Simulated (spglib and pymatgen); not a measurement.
## La3SbO3 in C2/m

Space group C2/m (No. 12); a = 13.875 Å, b = 4.118 Å, c = 12.362 Å, α = 90.00°, β = 118.60°, γ = 90.00°

```tsv
atom	site	symmetry	x	y	z
La	4i	m	0.3811	0.0000	0.0558
La	4i	m	0.3724	0.0000	0.6011
La	4i	m	0.1538	0.0000	0.7068
Sb	4i	m	0.1221	0.0000	0.1825
O	4i	m	0.3107	0.5000	0.0890
O	4i	m	0.4355	0.0000	0.2980
O	4i	m	0.1610	0.0000	0.5119
```

### Question
Expand the sites to the full conventional cell.

### Answer
28 atoms, in fractional coordinates:

```csv
atom,x,y,z
La,0.1189,0.5000,0.9442
La,0.3811,0.0000,0.0558
La,0.6189,0.0000,0.9442
La,0.8811,0.5000,0.0558
La,0.1276,0.5000,0.3989
La,0.3724,0.0000,0.6011
La,0.6276,0.0000,0.3989
La,0.8724,0.5000,0.6011
La,0.1538,0.0000,0.7068
La,0.3462,0.5000,0.2932
La,0.6538,0.5000,0.7068
La,0.8462,0.0000,0.2932
Sb,0.1221,0.0000,0.1825
Sb,0.3779,0.5000,0.8175
Sb,0.6221,0.5000,0.1825
Sb,0.8779,0.0000,0.8175
O,0.1893,0.0000,0.9110
O,0.3107,0.5000,0.0890
O,0.6893,0.5000,0.9110
O,0.8107,0.0000,0.0890
O,0.0645,0.5000,0.7020
O,0.4355,0.0000,0.2980
O,0.5645,0.0000,0.7020
O,0.9355,0.5000,0.2980
O,0.1610,0.0000,0.5119
O,0.3390,0.5000,0.4881
O,0.6610,0.5000,0.5119
O,0.8390,0.0000,0.4881
```

The structure is the DFT-relaxed one (GGA, GGA+U or r2SCAN) of Materials Project entry mp-1104307. Worked out with spglib and pymatgen to 0.01 Å.
